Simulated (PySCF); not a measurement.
Gas-phase reaction: SiF₄ + Cl → SiCl + 4 F

Method: PySCF energies (xtb for GFN2) plus ideal-gas RRHO corrections (1 bar). The comparison is the NASA 1993 polynomial table, which mixes measured and estimated data. After a fit of one offset per element over all species, the range-separated, M06-2X, PBE0/def2-QZVP and CCSD(T)/def2-TZVPP enthalpies, where run, lie to one side of the table for SiCl (-55 kJ/mol): a fault of the table's entry, another state or a shared error of the levels is possible; this was not checked at source. † marks an energy on the PBE0/def2-TZVP geometry and frequencies; other levels use their own. CCSD(T) freezes the core. 6-31G* has spherical d functions here. Open shells (unrestricted): Cl (multiplicity 2), SiCl (multiplicity 2), F (multiplicity 2); the rest are closed-shell singlets. GFN2 has no spin-polarisation term. Spin-orbit splitting is ignored; it lowers the true energy and changes the entropy of Cl, SiCl, F. B3LYP is the form with VWN-RPA correlation. CCSD(T) isn't extrapolated to the basis-set limit. The table's entry may be an old estimate for SiCl (not checked at source).

| level | ΔH°(298 K), kJ |
|---|---|
| table | 2009.6 |
| B3LYP/6-31G* | ? |
| B3LYP/def2-TZVP† | ? |
| CCSD(T)/def2-SVP† | ? |
| GFN2-xTB | 1747.6 |
| PBE/def2-SVP | 1890.4 |
| PBE0/def2-TZVP | 1869.7 |
| r2SCAN/def2-TZVP† | 1926.0 |
| ωB97M-V/def2-TZVP† | ? |

**Question.** Complete the blanks.

**Answer.** 
- B3LYP/6-31G*, ΔH°(298 K), kJ: 1868.6
- B3LYP/def2-TZVP†, ΔH°(298 K), kJ: 1885.0
- CCSD(T)/def2-SVP†, ΔH°(298 K), kJ: 1761.4
- ωB97M-V/def2-TZVP†, ΔH°(298 K), kJ: 1917.1
